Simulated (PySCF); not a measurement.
Gas-phase reaction: SeF4 + F2 → SeF6

Computed with PySCF and rigid-rotor harmonic-oscillator thermochemistry at 1 bar. † marks an energy on the PBE0/def2-TZVP geometry and frequencies; other levels use their own. MP2 freezes the core. 6-31G* has spherical d functions here. All species are closed-shell singlets. B3LYP is the form with VWN-RPA correlation. Se: all electrons, no relativistic terms. MP2 isn't extrapolated to the basis-set limit; its ΔH°(298 K) is -401.9 kJ in def2-SVP and -423.0 kJ in def2-TZVPP. The harmonic model lacks anharmonicity and excited electronic states, which grow with temperature; levels with a mode under 35 cm⁻¹ are left out.

ΔH° and ΔS° at 298 K: B3LYP/6-31G* -322 kJ, -197 J/K; HF/def2-TZVP† -415 kJ, -200 J/K; MP2/def2-SVP† -402 kJ, -200 J/K; MP2/def2-TZVPP† -423 kJ, -200 J/K.

With the heat capacities included, give log10 K (1 bar) at 600, 1000, 1600, 1800, 2500 K from B3LYP/6-31G*, HF/def2-TZVP†, MP2/def2-SVP†, MP2/def2-TZVPP†.


| T (K) | B3LYP/6-31G* | HF/def2-TZVP† | MP2/def2-SVP† | MP2/def2-TZVPP† |
|---|---|---|---|---|
| 600 | 17.7 | 25.7 | 24.5 | 26.4 |
| 1000 | 6.7 | 11.4 | 10.7 | 11.8 |
| 1600 | 0.5 | 3.4 | 3.0 | 3.6 |
| 1800 | -0.6 | 1.9 | 1.5 | 2.2 |
| 2500 | -3.0 | -1.3 | -1.6 | -1.1 |
